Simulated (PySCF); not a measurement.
C$_{2}$H$_{10}$AlAsO (SMILES [AsH3].[CH3][Al]([CH3])[OH]), singlet, at a GFN2-xTB geometry (such geometries of metal compounds can be far from the true shape), atoms displaced at random by about 0.08 Å a coordinate; HF/STO-3G, gradient in PySCF.

The PySCF input:
```python
from pyscf import gto, scf

mol = gto.M(
    atom='''
Al    0.08016889    0.75332405    1.22305304
C     2.07688788    0.94447381    1.01239387
H     2.47009955    0.04243112    1.32394215
H     2.42019023    1.66221772    1.69857512
H     2.41629648    1.13681302    0.09068771
C    -1.00824041   -0.63471979    2.22809387
H    -1.93899453   -1.06009329    1.73343584
H    -1.22705259   -0.25887777    3.13294101
H    -0.33389498   -1.44996087    2.31196007
O    -0.85353541    1.97036197    0.27834623
H    -1.48382479    2.68771044    0.06083824
As   -0.18279115   -0.81285043   -1.35327034
H    -0.10192831   -1.75282061   -2.32233065
H     0.24029527    0.35764930   -2.17187375
H    -1.51112962   -0.67228979   -1.52942734
''',
    basis='sto-3g',
    verbose=4,
)

mf = scf.RHF(mol)
mf.conv_tol = 1e-11
mf.kernel()
g = mf.nuc_grad_method()
grad = g.kernel()
```

Output, abridged:

```
PySCF version 2.14.0

[INPUT] verbose = 4
[INPUT] num. atoms = 15
[INPUT] num. electrons = 76
[INPUT] charge = 0
[INPUT] spin (= nelec alpha-beta = 2S) = 0
[INPUT] symmetry False subgroup None
[INPUT] Mole.unit = angstrom
[INPUT] Symbol           X                Y                Z      unit          X                Y                Z       unit  Magmom
[INPUT]  1 Al     0.080168890000   0.753324050000   1.223053040000 AA    0.151497245810   1.423576137548   2.311235281417 Bohr   0.0
[INPUT]  2 C      2.076887880000   0.944473810000   1.012393870000 AA    3.924749284629   1.784796832724   1.913147144489 Bohr   0.0
[INPUT]  3 H      2.470099550000   0.042431120000   1.323942150000 AA    4.667811649911   0.080183195959   2.501888068268 Bohr   0.0
[INPUT]  4 H      2.420190230000   1.662217720000   1.698575120000 AA    4.573496704048   3.141136250199   3.209841778800 Bohr   0.0
[INPUT]  5 H      2.416296480000   1.136813020000   0.090687710000 AA    4.566138582951   2.148265262640   0.171374934764 Bohr   0.0
[INPUT]  6 C     -1.008240410000  -0.634719790000   2.228093870000 AA   -1.905298242619  -1.199446568941   4.210487194122 Bohr   0.0
[INPUT]  7 H     -1.938994530000  -1.060093290000   1.733435840000 AA   -3.664168618730  -2.003285984589   3.275718992105 Bohr   0.0
[INPUT]  8 H     -1.227052590000  -0.258877770000   3.132941010000 AA   -2.318793335538  -0.489208085038   5.920400473318 Bohr   0.0
[INPUT]  9 H     -0.333894980000  -1.449960870000   2.311960070000 AA   -0.630970066567  -2.740028935636   4.368971343230 Bohr   0.0
[INPUT] 10 O     -0.853535410000   1.970361970000   0.278346230000 AA   -1.612948162518   3.723444489558   0.525998142505 Bohr   0.0
[INPUT] 11 H     -1.483824790000   2.687710440000   0.060838240000 AA   -2.804022469940   5.079036633734   0.114967611501 Bohr   0.0
[INPUT] 12 As    -0.182791150000  -0.812850430000  -1.353270340000 AA   -0.345425211494  -1.536064692935  -2.557310315097 Bohr   0.0
[INPUT] 13 H     -0.101928310000  -1.752820610000  -2.322330650000 AA   -0.192616590240  -3.312350898393  -4.388568899183 Bohr   0.0
[INPUT] 14 H      0.240295270000   0.357649300000  -2.171873750000 AA    0.454092249328   0.675859225642  -4.104246564632 Bohr   0.0
[INPUT] 15 H     -1.511129620000  -0.672289790000  -1.529427340000 AA   -2.855621120518  -1.270443579441  -2.890198800022 Bohr   0.0

nuclear repulsion = 409.534542395423
number of shells = 32
number of NR pGTOs = 156
number of NR cGTOs = 52
basis = sto-3g
ecp = {}

******** <class 'pyscf.scf.hf.RHF'> ********
method = RHF
initial guess = minao
damping factor = 0
level_shift factor = 0
DIIS = <class 'pyscf.scf.diis.CDIIS'>
diis_start_cycle = 1
diis_space = 8
diis_damp = 0
SCF conv_tol = 1e-11
SCF conv_tol_grad = None
SCF max_cycles = 50
direct_scf = True
direct_scf_tol = 1e-13
Set gradient conv threshold to 3.16228e-06
Initial guess from minao.
init E= -2599.749510452
  HOMO = -0.376428867271241  LUMO = -0.00850777888309862  gap/eV = 10.01164
cycle= 1 E= -2602.5712080673  delta_E= -2.82  |g|= 0.647  |ddm|= 4.17
  HOMO = -0.0465621386100565  LUMO = 0.385495161369792  gap/eV = 11.75688
cycle= 2 E= -2602.73564231893  delta_E= -0.164  |g|= 0.115  |ddm|= 1.15
  HOMO = -0.249499367129087  LUMO = 0.353419956276279  gap/eV = 16.40627
cycle= 3 E= -2602.74114909172  delta_E= -0.00551  |g|= 0.0258  |ddm|= 0.212
  HOMO = -0.241389424618981  LUMO = 0.345036127041182  gap/eV = 15.95745
cycle= 4 E= -2602.74149496431  delta_E= -0.000346  |g|= 0.00498  |ddm|= 0.053
  HOMO = -0.24206425099885  LUMO = 0.346012620316044  gap/eV = 16.00239
cycle= 5 E= -2602.74151470679  delta_E= -1.97e-05  |g|= 0.000922  |ddm|= 0.0153
  HOMO = -0.242051057512887  LUMO = 0.346092410972647  gap/eV = 16.00420
cycle= 6 E= -2602.74151557143  delta_E= -8.65e-07  |g|= 0.000307  |ddm|= 0.00296
  HOMO = -0.242034879632608  LUMO = 0.346065069317193  gap/eV = 16.00301
cycle= 7 E= -2602.74151566527  delta_E= -9.38e-08  |g|= 6.43e-05  |ddm|= 0.00109
  HOMO = -0.242027423562594  LUMO = 0.346064366380709  gap/eV = 16.00279
cycle= 8 E= -2602.74151566988  delta_E= -4.61e-09  |g|= 1.52e-05  |ddm|= 0.000264
  HOMO = -0.242027657211941  LUMO = 0.34606449075555  gap/eV = 16.00280
cycle= 9 E= -2602.74151567015  delta_E= -2.64e-10  |g|= 3.47e-06  |ddm|= 6.48e-05
  HOMO = -0.242027623517087  LUMO = 0.346064690758898  gap/eV = 16.00281
cycle= 10 E= -2602.74151567016  delta_E= -1.36e-11  |g|= 8.88e-07  |ddm|= 1.45e-05
  HOMO = -0.242027633723135  LUMO = 0.346064751876398  gap/eV = 16.00281
cycle= 11 E= -2602.74151567016  delta_E= 2.27e-12  |g|= 1.96e-07  |ddm|= 3.2e-06
  HOMO = -0.24202769589779  LUMO = 0.346064717956223  gap/eV = 16.00281
Extra cycle  E= -2602.74151567016  delta_E= 3.18e-12  |g|= 7.8e-08  |ddm|= 4.32e-07
converged SCF energy = -2602.74151567016

******** <class 'pyscf.grad.rhf.Gradients'> for <class 'pyscf.scf.hf.RHF'> ********
unit = Eh/Bohr
--------------- RHF gradients ---------------
         x                y                z
0 Al     0.0560856939    -0.0459587950     0.0581186336
1 C     0.1099709568     0.0113030929    -0.0742164020
2 H    -0.0248254726     0.0443585628    -0.0122224862
3 H    -0.0132161622    -0.0247855586    -0.0134758900
4 H    -0.0239548909    -0.0218214014     0.0808883645
5 C    -0.0202721341    -0.0047078730     0.1231644640
6 H    -0.0349850462    -0.0274094709    -0.0166167914
7 H     0.0236472114    -0.0223007912    -0.0806834673
8 H    -0.0086545046     0.0190942951    -0.0133951672
9 O    -0.0608859620     0.0656948032    -0.0244796874
10 H    -0.0044758186     0.0124632065    -0.0263325427
11 As    -0.0592145827    -0.0544822723    -0.0476390172
12 H    -0.0141301040     0.0459606274     0.0444407817
13 H     0.0069250444     0.0157554643    -0.0044031685
14 H     0.0679857712    -0.0131638898     0.0068523761
----------------------------------------------
```
